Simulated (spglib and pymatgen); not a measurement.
## TbMnB4 structure problem

Space group Pbam (No. 55); a = 5.956 Å, b = 11.531 Å, c = 3.406 Å, α = β = γ = 90.00°

```
atom  site  symmetry       x       y       z
----  ----  --------  ------  ------  ------
Tb      4g       ..m  0.1266  0.1504  0.0000
Mn      4g       ..m  0.1314  0.4138  0.0000
B       4h       ..m  0.2824  0.3153  0.5000
B       4h       ..m  0.3612  0.4677  0.5000
B       4h       ..m  0.3876  0.0463  0.5000
B       4h       ..m  0.4762  0.1905  0.5000
```

Question: List the spots of the zero-order Laue zone for the beam along [111].

Answer: one of each Friedel pair, out to 0.96 1/Å (kinematic intensities, thin crystal, no double diffraction; above 0.5 % of the strongest):

```
hkl      g (1/Å)  d (Å)  I (%)
-------  -------  -----  -----
1 -2 1     0.380  2.631     15
2 -1 -1    0.454  2.200    100
2 -3 1     0.516  1.936     50
3 -3 0     0.567  1.764     29
3 -2 -1    0.608  1.644    1.1
1 -3 2     0.664  1.506    8.6
3 -4 1     0.678  1.474    8.4
4 -4 0     0.756  1.323     21
3 -1 -2    0.779  1.284    1.0
3 -5 2     0.887  1.127    5.8
4 -2 -2    0.909  1.100    1.1
1 2 -3     0.913  1.095    2.8
5 -5 0     0.945  1.058    1.0
2 1 -3     0.947  1.056     20
5 -4 -1    0.955  1.047    8.0
1 -4 3     0.962  1.040    9.5
```

Coordinates from mp-1191670 of the Materials Project (computed, not measured). Analysis: spglib and pymatgen, 0.01 Å.
